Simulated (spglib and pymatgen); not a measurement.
AgAsS: one structure

```yaml
crystal:
  lattice:
    - [12.12034, 0.00000, 0.00000]
    - [0.00000, 3.96897, 0.00000]
    - [0.00000, 0.00000, 6.08321]
  atoms:
    - { symbol: Ag, position: [0.83154, 0.25000, 0.93409] }
    - { symbol: Ag, position: [0.16846, 0.75000, 0.06591] }
    - { symbol: Ag, position: [0.66846, 0.75000, 0.43409] }
    - { symbol: Ag, position: [0.33154, 0.25000, 0.56591] }
    - { symbol: As, position: [0.48883, 0.25000, 0.86465] }
    - { symbol: As, position: [0.51117, 0.75000, 0.13535] }
    - { symbol: As, position: [0.01117, 0.75000, 0.36465] }
    - { symbol: As, position: [0.98883, 0.25000, 0.63535] }
    - { symbol: S, position: [0.15583, 0.25000, 0.79735] }
    - { symbol: S, position: [0.84417, 0.75000, 0.20265] }
    - { symbol: S, position: [0.34417, 0.75000, 0.29735] }
    - { symbol: S, position: [0.65583, 0.25000, 0.70265] }
```

Q: Give it as an XYZ file.

A: 
```xyz
12
Lattice="12.1203 0.0000 0.0000 0.0000 3.9690 0.0000 0.0000 0.0000 6.0832" Properties=species:S:1:pos:R:3 pbc="T T T"
Ag    10.0785     0.9922     5.6823
Ag     2.0418     2.9767     0.4009
Ag     8.1020     2.9767     2.6407
Ag     4.0184     0.9922     3.4425
As     5.9248     0.9922     5.2598
As     6.1956     2.9767     0.8234
As     0.1354     2.9767     2.2182
As    11.9850     0.9922     3.8650
S      1.8887     0.9922     4.8504
S     10.2316     2.9767     1.2328
S      4.1715     2.9767     1.8088
S      7.9489     0.9922     4.2744
```

Coordinates from mp-984714 of the Materials Project (computed, not measured). Worked out with spglib and pymatgen to 0.01 Å.
